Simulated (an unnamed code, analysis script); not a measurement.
Records of electronic-structure calculations. Some values are withheld and marked by numbers in brackets.

### Energy of spin spirals in NaNiO2

The structure is monoclinic, space group C2/m (No. 12). The conventional cell has a = 5.330 Å, b = 2.860 Å, c = 5.590 Å, α = 90.00°, β = 110.50°, γ = 90.00°. Na has 6 O at 2.29 to 2.34 Å nearest. Nearest to Ni lie 6 O at 1.95 to 2.17 Å. O has 3 Ni at 1.95 to 2.17 Å and 3 Na at 2.29 to 2.34 Å nearest. Farther neighbours and most contacts between anions are not listed.

```xyz
4
Lattice="2.6650 -1.4300 0.0000 2.6650 1.4300 0.0000 -1.9577 0.0000 5.2360" Properties=species:S:1:pos:R:3 pbc="T T T"
Na    1.6862    0.0000    2.6180
Ni    0.0000    0.0000    0.0000
O    -0.0746    0.0000    4.1626
O     3.4469    0.0000    1.0734
```

| Property | Result |
| --- | --- |
| method | PBEsol, PAW set soft_1 (files made for PBE); spin spirals by the generalised Bloch theorem, no spin–orbit coupling (and 2 further levels or steps) |
| program | unnamed code and analysis script 1 |
| settings of one run | cutoff 420 eV, 16×16×8 k-mesh, Fermi-Dirac occupations, smearing width 0.05 eV, cone angle 90 °, wavevectors 11, starting moments 0 0.72 0 0 μB |
| notes | No spin model is given, since a fit of a few shells misses single points by over 4 % of their range. Without a U, semilocal functionals delocalise the d or f electrons of such compounds, which shrinks moments, overestimates superexchange, narrows or closes the gap and can change the order. In doubt: the program’s search for lower states was switched off, so a lower magnetic state than those reached may exist. |
| lowest point of the path | [1] |
| highest point | 17.9 meV a magnetic atom |

**Question.** What are the withheld values?

[1] lowest point of the path (NaNiO2): q = (0, 0, 0.5), -0.881 meV a magnetic atom from q = 0. The state at q = (0, 0, 0.5) lies 0.881 meV a magnetic atom below the ferromagnetic start, so that start is not the lowest state; a flat spiral with q made of halves, on one magnetic atom a cell, is a collinear order of a doubled cell.

Wall times in the study that this comes from, which may hold more runs than are used here (unnamed code, NaNiO2, 4 atoms, cutoff 420 eV), on shared hosts:

| run | level | k-mesh | hardware | runs | wall time |
| --- | --- | --- | --- | --- | --- |
| SCF | PBEsol, spin-polarised | 8×8×4 | 1 thread of Arm Neoverse V2 | 1 | 13 s |
| SCF, from a saved state | PBEsol, spin-polarised | 15×15×8 | 4 threads of Arm Neoverse V2 | 1 | 9.9 s |
| SCF, from a saved state | PBEsol, spin spiral | 16×16×8 | 1 thread of Arm Neoverse V2 | 11 | 4.1 to 22 min each |

Each time is that of one step. Some steps read the files of earlier runs, which need not all be listed here.

[Logs and program files are shortened in this print: banners, set-up blocks, solver, clock and traceback lines can be left out without a mark of their own.]

[Logs are printed without paths, hosts, clocks, repeated set-up lines and the standing remarks that a program may print on its own settings, such as how far it seeks lower states.]

[Hosts, paths, dates, database ids (printed as entryN), source tags and the programs' standing remarks are cut or masked in the printed files.]
